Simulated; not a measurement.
# Rb2VF6 (started from the K2PtCl6 type) (Fm-3m): how robust is the cRPA U?, part 2 of 2

Wanted: the sensitivity and cost of U and J for Rb2VF6 (started from the K2PtCl6 type) (Fm-3m).

Constrained RPA on LDA, plane waves, PAW.

So far. Step 4 (Changed: smooth pair densities): On the V t2g shell, screening brings the on-site interaction from 17.6 eV down to U = 6.26 eV. Step 5 (Changed: accuracy high): On the V t2g shell, screening brings the on-site interaction from 17.6 eV down to U = 6.23 eV.

The structure was built from a prototype and need not be the compound's stable phase.

## (7) Changed: potentials

This step: constrained RPA on LDA, plane waves, norm-conserving pseudopotentials.

Contents of input.yaml:

```yaml
crystal:
  lattice:
    - [0.0, 4.10450203, 4.10450203]
    - [4.10450203, 0.0, 4.10450203]
    - [4.10450203, 4.10450203, 0.0]
  atoms:
    - { symbol: Rb, position: [0.25, 0.25, 0.25] }
    - { symbol: Rb, position: [0.75, 0.75, 0.75] }
    - { symbol: V, position: [0.0, 0.0, 0.0] }
    - { symbol: F, position: [0.2224657198, 0.2224657198, 0.7775342802] }
    - { symbol: F, position: [0.7775342802, 0.7775342802, 0.2224657198] }
    - { symbol: F, position: [0.2224657198, 0.7775342802, 0.2224657198] }
    - { symbol: F, position: [0.7775342802, 0.2224657198, 0.7775342802] }
    - { symbol: F, position: [0.7775342802, 0.2224657198, 0.2224657198] }
    - { symbol: F, position: [0.2224657198, 0.7775342802, 0.7775342802] }
kpoints:
  mp_grid: { grid: [8, 8, 8] }
hamiltonian:
  xc: lda
  pseudopotentials: { kind: nc }
scf:
  occupations: { method: gaussian, width: 0.08 }
  n_extra_bands: 19
  max_iter: 150
  lower_state_search: "off"
output:
  crpa:
    kmesh: [4, 4, 4]
    target_bands: [v1, c2]
    projections: [{ species: V, l: d, shell: 3, orbitals: [dxz, dyz, dxy] }]
```

Command:

```bash
dft run input.yaml --threads 4 --pin off --max-ram 14745MiB --backend cpu --events-out ev --progress --plain --runs-dir out
```

Numbers of over 12 decimals in the logs are rounded to 6 here.

What it wrote:

```text
[...]
Crystal: 9 atoms, lattice volume = 138.297 Å³
Basis set: ecut = 1142.878222 eV, 12051 PW (Γ)
Bands: 56, of which v1, the nominal top of the filled ones, is band 37 counted from 1 (36 counted from 0)
Symmetry: 48 space group operations
[...]
k-points: 29 of 512
[...]
k-point 28: bands = [... 33 lower, 1.2210, 1.3790, 1.3790, 6.0205, 6.0205, 6.1133, 8.6527, 8.9266, ... 15 higher]
[...]
χ-basis size per q: N_G = 468..531
[...]
Site 2, 3D, 3 of 5 d orbitals (Wannier functions 1, 2, 3; wannier90's mr 2, 3, 5):
      screened: U = 6.2450 eV, U' = 5.2556 eV, J = 0.4633 eV
      screened, to within: U = 1.3e-2 eV, U' = 1.3e-2 eV, J = 8.4e-4 eV
      bare: V = 17.5505 eV, V' = 16.2298 eV, J = 0.6173 eV
[...]
[key lines of the parts left out:]
SCF converged after 10 iterations
Free energy (F): -7507.591499 eV
Fermi energy:    5.969905 eV
```

It took 5.2 min on 4 threads of Arm Neoverse V1, shared host; peak memory 2.6 GiB; 20 min of CPU time.

This step gave:

```
U                                                 : 6.245 eV
U prime (inter-orbital)                           : 5.256 eV
J                                                 : 0.4633 eV
bare V                                            : 17.55 eV
bare J                                            : 0.6173 eV
stated bound on U                                 : 0.01278 eV
U over bare V                                     : 0.3558
electrons in the window                           : 1.000
head of the constrained inverse dielectric matrix : 0.4369
least eigenvalue of the projection's overlap      : 0.7866
target functions                                  : 3
bands in the sums                                 : 78
width of the target bands                         : 0.1814 eV
weight of the projected orbitals in the window    : 0.7922
```

On the V t2g shell, screening brings the on-site interaction from 17.6 eV down to U = 6.24 eV.

## (8) Changed: volume +3 %

This step: constrained RPA on LDA, plane waves, PAW.

The cell differs from the one that the last finished run ended in (a 5.805 → 5.862 Å, b 5.805 → 5.862 Å, c 5.805 → 5.862 Å).

input.yaml: that of step 7 with these lines changed.

```diff
@@ -2,5 +2,5 @@
   lattice:
-    - [0.0, 4.10450203, 4.10450203]
-    - [4.10450203, 0.0, 4.10450203]
-    - [4.10450203, 4.10450203, 0.0]
+    - [0.0, 4.1451433071, 4.1451433071]
+    - [4.1451433071, 0.0, 4.1451433071]
+    - [4.1451433071, 4.1451433071, 0.0]
   atoms:
@@ -19,3 +19,2 @@
   xc: lda
-  pseudopotentials: { kind: nc }
 scf:
@@ -30 +29,6 @@
     projections: [{ species: V, l: d, shell: 3, orbitals: [dxz, dyz, dxy] }]
+  local_orbitals:
+    kmesh: [8, 8, 8]
+    orbitals: [{ species: V, l: d, shell: 3, orbitals: [dxz, dyz, dxy] }]
+    window: { bands: [v1, c2] }
+    seedname: lo
```

What it wrote:

```text
[...]
Crystal: 9 atoms, lattice volume = 142.445 Å³
Basis set: ecut = 420 eV, 2733 PW (Γ)
Bands: 56, of which v1, the nominal top of the filled ones, is band 37 counted from 1 (36 counted from 0)
Symmetry: 48 space group operations
[...]
k-points: 29 of 512
[...]
k-point 28: bands = [... 33 lower, 0.8875, 1.0391, 1.0391, 5.4881, 5.4881, 5.5739, 8.0148, 8.2655, ... 15 higher]
[...]
χ-basis size per q: N_G = 502..531
[...]
Site 2, 3D, 3 of 5 d orbitals (Wannier functions 1, 2, 3; wannier90's mr 2, 3, 5):
      screened: U = 6.2159 eV, U' = 5.2203 eV, J = 0.4647 eV
      screened, to within: U = 1.8e-2 eV, U' = 1.8e-2 eV, J = 7.8e-4 eV
      bare: V = 17.5899 eV, V' = 16.2633 eV, J = 0.6192 eV
[...]
[key lines of the parts left out:]
SCF converged after 8 iterations
Free energy (F): -13974.132065 eV
Fermi energy:    5.437581 eV
```

It took 86 s on 4 threads; peak memory 1 GiB; 5.4 min of CPU time.

This step gave:

- U: 6.216 eV
- U prime (inter-orbital): 5.220 eV
- J: 0.4647 eV
- bare V: 17.59 eV
- bare J: 0.6192 eV
- stated bound on U: 0.01785 eV
- U over bare V: 0.3534
- electrons in the window: 1.000
- head of the constrained inverse dielectric matrix: 0.4397
- least eigenvalue of the projection's overlap: 0.7864
- target functions: 3
- bands in the sums: 78
- r.m.s. miss of the model bands: 3.16e-5 eV
- width of the target bands: 0.1679 eV
- weight of the projected orbitals in the window: 0.7915

On the V t2g shell, screening brings the on-site interaction from 17.6 eV down to U = 6.22 eV.

## (9) Side by side

Times are wall times on 4 threads of Arm Neoverse V1, shared host, good to a factor of about two.

| run | bare V (eV) | U (eV) | J (eV) | bound on U (eV) | width (eV) | time |
| --- | --- | --- | --- | --- | --- | --- |
| target window | 17.57 | 6.231 | 0.465 | 0.0173 | 0.18 | 83 s |
| 2×2×2 mesh | 17.63 | 6.275 | 0.465 | 0.0169 | 0.18 | 13 s |
| smooth pair densities | 17.57 | 6.260 | 0.480 | 0.0075 | 0.18 | 1.7 min |
| accuracy high | 17.57 | 6.233 | 0.465 | 0.0008 | 0.18 | 2.3 min |
| potentials | 17.55 | 6.245 | 0.463 | 0.0128 | 0.18 | 5.2 min |
| volume +3 % | 17.59 | 6.216 | 0.465 | 0.0178 | 0.17 | 86 s |

## (10) Summary of results

```yaml
target_window: U 6.23 eV, J 0.46 eV
2x2x2_mesh: U 6.28 eV, J 0.46 eV
smooth_pair_densities: U 6.26 eV, J 0.48 eV
accuracy_high: U 6.23 eV, J 0.46 eV
potentials: U 6.24 eV, J 0.46 eV
volume_plus_3: U 6.22 eV, J 0.46 eV
```

2×2×2 mesh moves U by +0.04 eV at 0.16 times the time. Smooth pair densities moves U by +0.03 eV. Accuracy high moves U by +0.002 eV (within the solver's bounds, for the mean over orbitals). Potentials moves U by +0.01 eV (within the solver's bounds, for the mean over orbitals) at 3.7 times the time. Volume +3 % moves U by −0.02 eV (within the solver's bounds, for the mean over orbitals). The printed bound covers the solver alone, not the mesh, and no denser mesh than the base was run. The parent state is non-magnetic and the interaction static (zero frequency); U depends on the window and the orbitals, so it belongs to this model alone.

[Paths, hosts, dates, memory and timing lines, banners, echoed tables and standing remarks are left out of the program output.]

[Logs are printed without paths, hosts, clocks, repeated set-up lines and the standing remarks that a program may print on its own settings, such as how far it seeks lower states.]

[Runs of the session that timed out or met a known fault of the program may be left out.]

[Hosts, paths, dates, database ids (printed as entryN), source tags and the programs' standing remarks are cut or masked in the printed files.]
